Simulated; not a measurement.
Input file for the program: R-wB97M-V/def2-TZVPP on C5H12 (SMILES CCC(C)C), a point of a torsion scan.

Input for the program:
```yaml
crystal:
  periodic: [false, false, false]
  atoms:
    - {symbol: C, position_ang: [1.64136894, 0.80035692, 0.07670924]}
    - {symbol: C, position_ang: [0.70853354, 0.21246606, 1.12972987]}
    - {symbol: C, position_ang: [-0.60831953, -0.36062953, 0.58584468]}
    - {symbol: C, position_ang: [-0.37284923, -1.49235188, -0.41214156]}
    - {symbol: C, position_ang: [-1.48696169, 0.72165634, -0.03834103]}
    - {symbol: H, position_ang: [2.53551728, 1.19307589, 0.55637772]}
    - {symbol: H, position_ang: [1.94874591, 0.04349017, -0.63968005]}
    - {symbol: H, position_ang: [1.16218826, 1.61495728, -0.45976197]}
    - {symbol: H, position_ang: [0.46966934, 0.98816178, 1.86174132]}
    - {symbol: H, position_ang: [1.23753266, -0.58402802, 1.65964573]}
    - {symbol: H, position_ang: [-1.14839660, -0.77642722, 1.44571509]}
    - {symbol: H, position_ang: [0.07040074, -1.11387254, -1.32965474]}
    - {symbol: H, position_ang: [-1.31616243, -1.97120740, -0.66645018]}
    - {symbol: H, position_ang: [0.28981745, -2.24497924, 0.00966288]}
    - {symbol: H, position_ang: [-1.03250675, 1.11537816, -0.94396570]}
    - {symbol: H, position_ang: [-1.63896591, 1.54285973, 0.65880503]}
    - {symbol: H, position_ang: [-2.45963201, 0.31113078, -0.30094776]}
basis:
  gaussian:
    orbitals: def2-TZVPP
hamiltonian:
  xc: {name: wB97M-V}
scf: {lower_state_search: off}
```

The head of its log:

```
WARN dft: RAYON_NUM_THREADS=2 ignored (pool sized by the plan → 2); use --threads N
Functional definition: wB97M-V
these checks for a lower state are left out or cut short: stability, starts, cluster_reference, orbital_swaps, neighbouring_geometries, increment
integrals: 0.38 GiB planned
1608 factors; their error is unknown
integrals: 0.42 GiB planned
447 factors; integrals over basis functions are off by at most 8.6e-6 eV
mean field: 3.30 GiB planned
mean field evaluation 1: about -5372.5043 eV, gradient 5.7e1 eV
mean field evaluation 2: about -5375.4427 eV, gradient 4.4e1 eV
```

**Question.** Give the final energy of this run.

**Answer.** -197.7100 hartree.
